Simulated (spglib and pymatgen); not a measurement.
## TiZn2O4 in P4₁22

Space group P4₁22 (No. 91); a = b = 6.076 Å, c = 8.516 Å, α = β = γ = 90.00°

```csv
atom,site,symmetry,x,y,z
Ti,4b,.2.,0.5000,0.7607,0.5000
Zn,4c,..2,0.2528,0.2528,0.3750
Zn,4a,.2.,0.0000,0.2449,0.0000
O,8d,1,0.2657,0.0261,0.0007
O,8d,1,0.5142,0.2663,0.2320
```

In the conventional cell, repeated periodically, the Zn atom at (0.2528, 0.2528, 0.3750) of the first cell is removed; no atom relaxes.

### Question
What space group results, and how do the sites split?

### Answer
Monoclinic, point group 2 (order 2, from 8), Pearson symbol mS54. (No energy is implied.) Sites in one of the equivalent settings:

Space group C2 (No. 5); a = 8.5927 Å, b = 8.5927 Å, c = 8.5156 Å, α = 90.00°, β = 90.00°, γ = 90.00°

| atom | site | symmetry | x | y | z |
|---|---|---|---|---|---|
| Ti | 4c | 1 | 0.1304 | 0.3696 | 0.6250 |
| Ti | 4c | 1 | 0.3696 | 0.1304 | 0.1250 |
| Zn | 4c | 1 | 0.2472 | 0.5000 | 0.2500 |
| Zn | 2b | 2 | 0.5000 | 0.2472 | 0.5000 |
| Zn | 4c | 1 | 0.1224 | 0.1224 | 0.3750 |
| Zn | 4c | 1 | 0.3776 | 0.3776 | 0.8750 |
| O | 4c | 1 | 0.3802 | 0.3541 | 0.1257 |
| O | 4c | 1 | 0.1459 | 0.1198 | 0.1243 |
| O | 4c | 1 | 0.1198 | 0.1459 | 0.6257 |
| O | 4c | 1 | 0.3541 | 0.3802 | 0.6243 |
| O | 4c | 1 | 0.1239 | 0.3903 | 0.8570 |
| O | 4c | 1 | 0.1097 | 0.6239 | 0.1070 |
| O | 4c | 1 | 0.3761 | 0.1097 | 0.3570 |
| O | 4c | 1 | 0.1097 | 0.3761 | 0.3930 |

Coordinates from mp-542737 of the Materials Project (computed, not measured). Worked out with spglib and pymatgen to 0.01 Å.
